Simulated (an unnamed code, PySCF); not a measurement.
Scan of H2B (cation, charge +1), singlet: symmetric bend, bond length relaxed. Scanned: H-B-H angle. Other coordinates (B-H bond length) were minimised at B3LYP/def2-TZVP.

RKS-B3LYP/6-31G* = restricted B3LYP/6-31G*, spherical d (PySCF 2.14.0); MP2/aug-cc-pVTZ = MP2 on RHF/aug-cc-pVTZ, frozen core run with the unnamed code; NEVPT4(SD)/aug-cc-pVTZ = unnamed code with FIC NEVPT4(SD) on CASSCF(4,6)/aug-cc-pVTZ, frozen core.

Energies in mEh, each method relative to its own lowest point.

```csv
a / °,RKS-B3LYP/6-31G*,MP2/aug-cc-pVTZ,NEVPT4(SD)/aug-cc-pVTZ
180,0.0,0.0,0.0
167.93,1.8,1.8,1.7
160.56,4.6,4.7,4.6
151.92,9.6,9.8,9.6
138.28,21.5,21.9,21.5
128.50,33.1,33.9,33.1
121.25,43.5,44.6,43.5
109.71,63.5,65.1,63.5
99.75,84.5,86.7,84.4
88.63,112.7,115.5,112.3
79.07,141.4,144.6,140.4
68.18,179.5,183.2,176.8
```

The scan ran from 180.0 to 60.0; beyond the range shown the relaxed coordinates jump or full CI changes its symmetry label.
